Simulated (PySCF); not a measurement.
Gas-phase reaction: 2 Mg + I₂ → 2 MgI

Method: PySCF energies (xtb for GFN2) plus ideal-gas RRHO corrections (1 bar). Table values come from the NASA 1993 polynomials. After a fit of one offset per element over all species, the range-separated, M06-2X, PBE0/def2-QZVP and CCSD(T)/def2-TZVPP enthalpies, where run, lie to one side of the table for I₂ (+16 kJ/mol), MgI (+23 kJ/mol): a fault of the table's entry, another state or a shared error of the levels is possible; this was not checked at source. † marks an energy on the PBE0/def2-TZVP geometry and frequencies; other levels use their own. MP2 freezes the core. Open shells (unrestricted): MgI (multiplicity 2); the rest are closed-shell singlets. GFN2 has no spin-polarisation term. For Mg the outer core is correlated in a valence basis, which is rough. I: scalar-relativistic def2 core potential, no spin-orbit coupling. For this reaction the table lies outside the span of B3LYP, CCSD(T), M06-2X, MP2, PBE0, r2SCAN, ωB97M-V, ωB97X-V in their largest bases here; which side is off was not settled. MP2 isn't extrapolated to the basis-set limit. The table's entry may be an old estimate for MgI (not checked at source).

```json
[
 {"level": "table", "ΔH°(298 K), kJ": "-307.4"},
 {"level": "BLYP/def2-TZVP†", "ΔH°(298 K), kJ": "(withheld)"},
 {"level": "GFN2-xTB", "ΔH°(298 K), kJ": "-468.9"},
 {"level": "HF/def2-TZVP†", "ΔH°(298 K), kJ": "-318.3"},
 {"level": "MP2/def2-SVP†", "ΔH°(298 K), kJ": "(withheld)"},
 {"level": "PBE/def2-TZVP†", "ΔH°(298 K), kJ": "-228.5"},
 {"level": "r2SCAN/def2-TZVP†", "ΔH°(298 K), kJ": "(withheld)"},
 {"level": "LDA/def2-TZVP†", "ΔH°(298 K), kJ": "(withheld)"},
 {"level": "ωB97M-V/def2-TZVP†", "ΔH°(298 K), kJ": "-205.9"}
]
```

**Question.** What belongs in the gaps?

**Answer.** 
- BLYP/def2-TZVP†, ΔH°(298 K), kJ: -199.3
- MP2/def2-SVP†, ΔH°(298 K), kJ: -295.7
- r2SCAN/def2-TZVP†, ΔH°(298 K), kJ: -293.5
- LDA/def2-TZVP†, ΔH°(298 K), kJ: -233.4
